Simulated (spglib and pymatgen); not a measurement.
Ge$_{4}$Rh in P3₁21

Space group P3₁21 (No. 152); a = b = 6.216 Å, c = 7.825 Å, α = β = 90.00°, γ = 120.00°

```tsv
atom	site	symmetry	x	y	z
Ge	3a	.2.	0.9296	0.9296	0.0000
Ge	3a	.2.	0.3868	0.3868	0.0000
Ge	6c	1	0.2221	0.4828	0.4483
Rh	3b	.2.	0.6823	0.6823	0.5000
```

All Rh atoms are moved by 0.15 Å along [110], the rest is kept.

### Question
What space group results, and how do the sites split?

### Answer
Monoclinic, point group 2 (order 2, from 6), Pearson symbol mS30. Geometry alone; nothing is said of energy. Sites in one of the equivalent settings:

Space group C2 (No. 5); a = 10.7662 Å, b = 6.2159 Å, c = 7.8250 Å, α = β = γ = 90.00°

| atom | site | symmetry | x | y | z |
|---|---|---|---|---|---|
| Ge | 4c | 1 | 0.0352 | 0.0352 | 0.3333 |
| Ge | 2a | 2 | 0.0000 | 0.9296 | 0.0000 |
| Ge | 4c | 1 | 0.3066 | 0.3066 | 0.3333 |
| Ge | 2a | 2 | 0.0000 | 0.3868 | 0.0000 |
| Ge | 4c | 1 | 0.2414 | 0.0192 | 0.1150 |
| Ge | 4c | 1 | 0.1303 | 0.3524 | 0.5517 |
| Ge | 4c | 1 | 0.1111 | 0.6283 | 0.2183 |
| Rh | 4c | 1 | 0.1589 | 0.1830 | 0.8333 |
| Rh | 2b | 2 | 0.5000 | 0.2064 | 0.5000 |

Coordinates from mp-1104286 of the Materials Project (computed, not measured). By spglib and pymatgen, symprec 0.01 Å.
